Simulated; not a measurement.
The Bader charge of Ag in a series of structures.

Cell A: Ag2O (Pn-3m), 6 atoms in the cell, k-point mesh 8×8×8 on the run's own vectors.
```
Ag2O
1.0
    4.81214     0.00000     0.00000
    0.00000     4.81214     0.00000
    0.00000     0.00000     4.81214
Ag O
4 2
Direct
  0.25000   0.25000   0.75000
  0.25000   0.75000   0.25000
  0.75000   0.75000   0.75000
  0.75000   0.25000   0.25000
  0.00000   0.00000   0.00000
  0.50000   0.50000   0.50000
```

Cell B: AgO (P2₁/c), 8 atoms in the cell; this is a cell whose start was taken from, or built on, an entry of a structure database, and that this text hasn't matched to a measured one, k-point mesh 10×6×6 on the run's own vectors.
```xyz
8
Lattice="0.0000 3.7210 0.0000 -1.6298 0.0000 5.3555 5.7607 0.0000 0.0061" Properties=species:S:1:pos:R:3 pbc="T T T"
Ag     4.9459     1.8605     2.6838
Ag     0.0000     0.0000     0.0000
Ag     2.8804     1.8605     0.0031
Ag     2.0655     0.0000     2.6808
O      3.6135     0.6863     1.5151
O      0.5175     3.0347     3.8464
O      1.3324     2.5468     1.1687
O      2.7986     1.1742     4.1929
```

Computed with an electronic-structure code (plane waves, PAW), the program's default PAW set, cutoff 420 eV. The structures are at rest with PBE. Neutral cells; Fermi-Dirac smearing of at most 0.05 eV in the solids, energies taken to zero width. No structure search was made; lower ones may exist. A dispersion term ran beside these levels; it doesn't touch the electrons. Electrons of density maxima off the nuclei are shared among the atoms. Mean over the atoms, with the range where they differ; positive means electrons lost.

Q: Give the Bader charge of Ag (e) at the level PBE, cell by cell.

A: 
```csv
cell,PBE
A,0.48
B,0.85 (0.65 to 1.05)
```

With PBE the value of B exceeds that of A by 0.37 e.

The program is a code for electronic structure.
